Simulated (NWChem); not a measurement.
Species: C$_{2}$H$_{2}$BrCl; SMILES C(Br)(=C)Cl

```xyz
6

C     -1.8136     0.8044     0.0000
C     -0.5030     0.5711     0.0000
Cl     0.6706     1.8299     0.0000
Br     0.2110    -1.1713     0.0000
H     -2.5249    -0.0223     0.0000
H     -2.1849     1.8309     0.0000
```
Atoms are numbered in this order, from 1.

Results from NWChem. Pople sets run with spherical d functions. Coordinates come from a PBE0/def2-SVP optimisation. GIAO values for the isolated, static molecule; σ is the absolute isotropic shielding, δ = σ(reference) − σ with the isolated reference molecule computed at the same levels (13C: tetramethylsilane, 1H: tetramethylsilane). Spin-orbit effects, on the heavy nuclei and on their neighbours, are missing.

Q: Estimate the computed values for Hartree-Fock/6-31G*. Quantities: δ C1 (ppm); δ C2 (ppm); σ Cl3 (ppm); σ Br4 (ppm); δ H5 (ppm); δ H6 (ppm).

A: 
```
Quantity     Result
-----------  ------
δ C1 (ppm)    125.4
δ C2 (ppm)    134.2
σ Cl3 (ppm)   730.3
σ Br4 (ppm)  2156.3
δ H5 (ppm)     5.84
δ H6 (ppm)     5.82
```
